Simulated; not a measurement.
Input file for the program: R-CCSD(T)/cc-pV(Q+d)Z on H4Si2 (SMILES [SiH][SiH3]). Files ending in .json are basis or fitting sets from the Basis Set Exchange.

Input for the program:
```yaml
crystal:
  periodic: [false, false, false]
  atoms:
    - {symbol: Si, position_ang: [1.67490768, -0.78386742, -0.39817723]}
    - {symbol: Si, position_ang: [-0.58324326, -0.04840762, -0.07259276]}
    - {symbol: H, position_ang: [2.13509504, 0.41537953, 0.42114072]}
    - {symbol: H, position_ang: [-0.74065715, 1.32635103, -0.62321259]}
    - {symbol: H, position_ang: [-0.88029546, 0.00403183, 1.38583453]}
    - {symbol: H, position_ang: [-1.60580686, -0.91348737, -0.71299267]}
basis:
  gaussian:
    orbitals: cc-pV_Q+d_Z.json
magnetization: {spin_polarized: false}
correlation: {method: ccsd_t, electrons: outside_noble_gas}
scf: {lower_state_search: off}
```

It printed:

```
Functional definition: HF
[...]
these checks for a lower state are left out or cut short: stability, starts, cluster_reference, orbital_swaps, neighbouring_geometries, increment
integrals: 1.55 GiB planned
1482 factors; integrals over basis functions are off by at most 8.4e-4 eV
mean field: 0.75 GiB planned
mean field evaluation 1: about -15785.5890 eV, gradient 1.2e1 eV
mean field evaluation 2: about -15785.5896 eV, gradient 1.2e1 eV
mean field evaluation 4: about -15786.7130 eV, gradient 1.2e0 eV
mean field evaluation 8: about -15786.7259 eV, gradient 5.7e-5 eV
mean field -15786.72586724 eV, -580.1514749939 hartree, gradient 2.2e-6 eV, S^2 0.000000; 0 other end points of the search recorded, 0 dependent functions left out
10 core orbitals not correlated
reference -15786.72586724 eV, -580.1514749939 hartree; 6, 6 occupied and 232, 232 virtual orbitals, 1482 factors
second order -6.75347150 eV of doubles, -0.00000000 eV of singles
coupled cluster: 1.73 GiB planned
cycle   1  -7.54675447 eV  change   -7.9e-1 eV  update   8.0e-2
cycle   2  -7.90560052 eV  change   -3.6e-1 eV  update   3.2e-2
cycle   3  -7.93585764 eV  change   -3.0e-2 eV  update   1.2e-2
cycle   4  -7.93172970 eV  change    4.1e-3 eV  update   5.0e-3
cycle   5  -7.93149589 eV  change    2.3e-4 eV  update   1.8e-3
cycle   6  -7.93165639 eV  change   -1.6e-4 eV  update   7.5e-4
cycle   7  -7.93180142 eV  change   -1.5e-4 eV  update   2.9e-4
cycle   8  -7.93193117 eV  change   -1.3e-4 eV  update   1.1e-4
cycle   9  -7.93192322 eV  change    7.9e-6 eV  update   4.1e-5
cycle  10  -7.93190514 eV  change    1.8e-5 eV  update   1.5e-5
cycle  11  -7.93190952 eV  change   -4.4e-6 eV  update   5.5e-6
perturbative correction -0.29336051 eV, -0.0107807998 hartree
Total energy: -15794.95113727 eV, -580.4537480921 hartree
Checks for a lower state left out: stability, starts, cluster_reference, orbital_swaps, neighbouring_geometries, increment
```

The run converged.

Cost: about 10 core-minutes (a rough figure).
